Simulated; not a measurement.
Dissociation curve of SMILES CO. The C1–H6 bond (C1 also carries H, H, O; H6 carries nothing else) is stretched with both fragments frozen at the PBE0/def2-TZVP optimised geometry.

UHF/cc-pVTZ; UKS-PBE = unnamed code with unrestricted PBE/cc-pVTZ; CASSCF(2,2)/cc-pVTZ; MRCISD+Q = FIC MRCISD+Q on CASSCF(2,2)/cc-pVTZ, frozen core.

Energies relative to the lowest point of each curve near equilibrium, in eV:

| R / Å | UHF | UKS-PBE | CASSCF(2,2) |
|---|---|---|---|
| 0.81 | 2.349 | 2.471 | 2.512 |
| 1.02 | 0.080 | 0.129 | 0.133 |
| 1.10 | 0.000 | 0.000 | 0.000 |
| 1.13 | 0.028 | 0.008 | 0.007 |
| 1.27 | 0.422 | 0.291 | 0.294 |
| 1.38 | 0.904 | 0.672 | 0.681 |
| 1.46 | 1.296 | 0.983 | 0.997 |
| 1.62 | 2.103 | 1.621 | 1.637 |
| 2.00 | 3.260 | 2.955 | 2.900 |
| 2.18 | 3.459 | 3.460 | 3.322 |
| 2.44 | 3.597 | 3.977 | 3.742 |
| 2.98 | 3.680 | 4.364 | 4.124 |

Task: Estimate the MRCISD+Q values at these points.

Result: 0.81: 2.399; 1.02: 0.102; 1.10: 0.000; 1.13: 0.018; 1.27: 0.354; 1.38: 0.776; 1.46: 1.115; 1.62: 1.800; 2.00: 3.153; 2.18: 3.612; 2.44: 4.078; 2.98: 4.520 (eV).

The unrestricted determinant behind UHF is spin-contaminated at 1.82 to 3.85 Å (<S²> up to 1.0, against 0.00 for a pure singlet). The unrestricted determinant behind UKS-PBE is spin-contaminated at 2.44 to 3.85 Å (<S²> up to 1.0, against 0.00 for a pure singlet).
